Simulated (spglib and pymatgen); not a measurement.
Space group C2/c (No. 15); a = 11.246 Å, b = 7.802 Å, c = 11.581 Å, α = γ = 90.00°, β = 108.55°

```csv
atom,site,symmetry,x,y,z
Tl,8f,1,0.2197,0.3223,0.3180
Sn,8f,1,0.4060,0.3440,0.0582
S,4e,2,0.0000,0.6810,0.2500
S,8f,1,0.0124,0.1380,0.1145
S,8f,1,0.1970,0.4476,0.0389
```

Question: Generate every atomic position in the conventional cell.

Answer: 36 atoms, in fractional coordinates:

```tsv
atom	x	y	z
Tl	0.2197	0.3223	0.3180
Tl	0.2197	0.6777	0.8180
Tl	0.2803	0.1777	0.6820
Tl	0.2803	0.8223	0.1820
Tl	0.7197	0.1777	0.8180
Tl	0.7197	0.8223	0.3180
Tl	0.7803	0.3223	0.1820
Tl	0.7803	0.6777	0.6820
Sn	0.0940	0.1560	0.9418
Sn	0.0940	0.8440	0.4418
Sn	0.4060	0.3440	0.0582
Sn	0.4060	0.6560	0.5582
Sn	0.5940	0.3440	0.4418
Sn	0.5940	0.6560	0.9418
Sn	0.9060	0.1560	0.5582
Sn	0.9060	0.8440	0.0582
S	0.0000	0.3190	0.7500
S	0.0000	0.6810	0.2500
S	0.5000	0.1810	0.2500
S	0.5000	0.8190	0.7500
S	0.0124	0.1380	0.1145
S	0.0124	0.8620	0.6145
S	0.4876	0.3620	0.8855
S	0.4876	0.6380	0.3855
S	0.5124	0.3620	0.6145
S	0.5124	0.6380	0.1145
S	0.9876	0.1380	0.3855
S	0.9876	0.8620	0.8855
S	0.1970	0.4476	0.0389
S	0.1970	0.5524	0.5389
S	0.3030	0.0524	0.9611
S	0.3030	0.9476	0.4611
S	0.6970	0.0524	0.5389
S	0.6970	0.9476	0.0389
S	0.8030	0.4476	0.4611
S	0.8030	0.5524	0.9611
```

Coordinates from mp-7499 of the Materials Project (computed, not measured). By spglib and pymatgen, symprec 0.01 Å.
